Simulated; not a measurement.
Process, species as SMILES: C=C(F)C(F)(F)F [2,3,3,3-tetrafluoroprop-1-ene] + 5 C (CH4) → C=C (C2H4) [ethene] + CC (C2H6) + 4 CF (CH3F)
Geometries: B3LYP-D3(BJ)/def2-TZVP minima from the program, one conformer each, not searched for the lowest.

Property: bond separation energy (electronic energy difference), in kcal/mol. Correlated levels leave the core frozen unless marked. Spin-orbit coupling is left out. Non-relativistic unless marked X2C. Basis-set limits of correlation are two-point, X^-3; Hartree-Fock from the larger set. The bracket is a focal-point correction in the basis named.

```json
[
 {"level": "HF/STO-3G", "program": "unnamed code", "bond separation energy (kcal/mol)": "44.9", "minus last row": "1.1"},
 {"level": "PBE-D3(BJ)/def2-TZVPD", "program": "unnamed code + dftd3", "bond separation energy (kcal/mol)": "45.1", "minus last row": "1.3"},
 {"level": "BLYP/def2-TZVPD", "program": "unnamed code", "bond separation energy (kcal/mol)": "38.8", "minus last row": "-5.0"},
 {"level": "revPBE-D3(BJ)/def2-TZVPD", "program": "unnamed code + dftd3", "bond separation energy (kcal/mol)": "42.1", "minus last row": "-1.7"},
 {"level": "revPBE-D4/def2-TZVPD", "program": "unnamed code + dftd4", "bond separation energy (kcal/mol)": "44.0", "minus last row": "0.2"},
 {"level": "B3LYP-D3(BJ)/def2-TZVPD", "program": "unnamed code + dftd3", "bond separation energy (kcal/mol)": "40.6", "minus last row": "-3.2"},
 {"level": "PBE0/def2-SVP", "program": "unnamed code", "bond separation energy (kcal/mol)": "57.1", "minus last row": "13.3"},
 {"level": "BHLYP-D3(BJ)/def2-TZVPD", "program": "unnamed code + dftd3", "bond separation energy (kcal/mol)": "40.6", "minus last row": "-3.2"},
 {"level": "r2SCANh/def2-TZVPD", "program": "unnamed code", "bond separation energy (kcal/mol)": "49.7", "minus last row": "5.9"},
 {"level": "wB97M-V/def2-TZVPD", "program": "unnamed code", "bond separation energy (kcal/mol)": "45.3", "minus last row": "1.5"},
 {"level": "B2GP-PLYP-D4/def2-TZVPD", "program": "unnamed code + dftd4", "bond separation energy (kcal/mol)": "42.9", "minus last row": "-0.9"},
 {"level": "B2PLYP-D3(BJ)/def2-TZVPD", "program": "unnamed code + dftd3", "bond separation energy (kcal/mol)": "42.2", "minus last row": "-1.6"},
 {"level": "RPA@PBE/cc-pVQZ", "program": "unnamed code", "bond separation energy (kcal/mol)": "39.8", "minus last row": "-4.0"},
 {"level": "MP2/cc-pVDZ", "program": "unnamed code", "bond separation energy (kcal/mol)": "55.2", "minus last row": "11.4"},
 {"level": "RI-MP2/cc-pVTZ", "program": "unnamed code", "bond separation energy (kcal/mol)": "49.7", "minus last row": "5.9"},
 {"level": "RI-MP2/CBS(cc-pVTZ,cc-pVQZ)", "program": "unnamed code", "bond separation energy (kcal/mol)": "45.4", "minus last row": "1.6"},
 {"level": "SCS-MP2/6-31G", "program": "unnamed code", "bond separation energy (kcal/mol)": "41.4", "minus last row": "-2.4"},
 {"level": "CCSD/aug-cc-pVDZ", "program": "unnamed code", "bond separation energy (kcal/mol)": "37.8", "minus last row": "-6.0"},
 {"level": "CCSD/cc-pVTZ", "program": "unnamed code", "bond separation energy (kcal/mol)": "46.1", "minus last row": "2.3"},
 {"level": "X2C-CCSD(T)/cc-pVTZ-DK", "program": "unnamed code", "bond separation energy (kcal/mol)": "48.2", "minus last row": "4.4"},
 {"level": "RI-MP2/CBS(cc-pVTZ,cc-pVQZ)+[CCSD(T)-MP2]/cc-pVTZ", "program": "unnamed code", "bond separation energy (kcal/mol)": "43.8", "minus last row": "0.0"}
]
```
